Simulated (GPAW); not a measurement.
Band structure of Li₂MgZrO₄ (P1, 8 atoms in the cell).

```yaml
crystal:
  lattice:
    - [-2.13118, 2.13118, 4.52144]
    - [2.13118, -2.13118, 4.52144]
    - [2.13118, 2.13118, -4.52144]
  atoms:
    - { symbol: Li, position: [0.51007, 0.49633, 0.00461] }
    - { symbol: Li, position: [0.73799, 0.24347, 0.48966] }
    - { symbol: Mg, position: [0.25383, 0.74174, 0.49903] }
    - { symbol: Zr, position: [0.99986, 0.99779, 0.00690] }
    - { symbol: O, position: [0.76415, 0.77397, 0.99969] }
    - { symbol: O, position: [0.22434, 0.22366, 0.99029] }
    - { symbol: O, position: [0.01402, 0.52385, 0.49907] }
    - { symbol: O, position: [0.49574, 0.99919, 0.51075] }
```

Computed with LDA (Perdew-Wang 92), GPAW PAW datasets LDA (gpaw-data 1.0.1) (plane waves; GPAW).

Settings: mode = pw; ecut = 950 eV; xc = LDA; kpts = 4 4 5; mesh shift (steps) = 0 0 0; occupations.name = fermi-dirac; occupations.width = 0.05 eV; nbands = -8; convergence.bands = -6; symmetry.symmorphic = false; symmetry.tolerance = 0.0005; maxiter = 120; bandpath_npoints = 40.

The starting cell comes from a database of computed structures (which also holds hypothetical and non-ambient phases and stackings), without a prior relaxation at this level. Its atoms were displaced at random from the sites of space group no. 119.

### Question
Predict the gap along the standard path and the places of the band edges.

### Answer
The gap along the path is 3.02 eV, from P to Γ; the smallest direct gap on it is 3.16 eV. Another conduction valley lies within 0.1 eV, so the order of the valleys is not sure.

Levels in eV from the top of the valence band on the SCF mesh, bands 21 to 28:
```tsv
point	21	22	23	24	25	26	27	28
Γ	-1.24	-0.33	-0.32	-0.14	3.03	4.63	4.85	5.20
X	-0.87	-0.58	-0.53	0.00	5.55	5.83	6.09	7.43
Y	-0.91	-0.67	-0.63	-0.16	5.36	5.53	5.75	7.38
S	-1.48	-1.09	-0.55	-0.49	4.22	4.73	5.22	6.81
Z	-1.14	-0.95	-0.65	-0.41	3.11	4.08	4.29	6.39
S1	-1.48	-1.09	-0.55	-0.49	4.22	4.73	5.22	6.81
N	-1.22	-1.03	-0.79	-0.27	4.39	4.91	5.36	7.05
P	-0.74	-0.51	-0.48	0.01	5.42	5.81	6.07	7.13
Y1	-0.91	-0.66	-0.64	-0.16	5.36	5.53	5.75	7.37
```
